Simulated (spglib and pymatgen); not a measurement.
## Sc2C: a form to analyse

Space group P-3m1 (No. 164); a = 3.333 Å, b = 3.333 Å, c = 5.650 Å, α = 90.00°, β = 90.00°, γ = 120.00°

```tsv
atom	site	symmetry	x	y	z
Sc	2d	3m.	0.3333	0.6667	0.2824
C	1b	-3m.	0.0000	0.0000	0.5000
```

### Question
Which reflections appear in the electron diffraction pattern down [010]?

### Answer
one of each Friedel pair, out to 0.78 1/Å (kinematic intensities, thin crystal, no double diffraction; above 0.5 % of the strongest):

```
hkl     g (1/Å)  d (Å)  I (%)
------  -------  -----  -----
001       0.177  5.650     52
100       0.346  2.886     12
002       0.354  2.825     68
101       0.389  2.570    100
1 0 -1    0.389  2.570     61
102       0.495  2.019     68
1 0 -2    0.495  2.019    7.1
003       0.531  1.883    7.6
103       0.634  1.577    1.9
1 0 -3    0.634  1.577     55
200       0.693  1.443    2.9
004       0.708  1.412     23
201       0.715  1.398     17
2 0 -1    0.715  1.398     26
202       0.778  1.285    2.2
2 0 -2    0.778  1.285     23
```

Coordinates from mp-29941 of the Materials Project (computed, not measured). (spglib and pymatgen; tolerance 0.01 Å.)
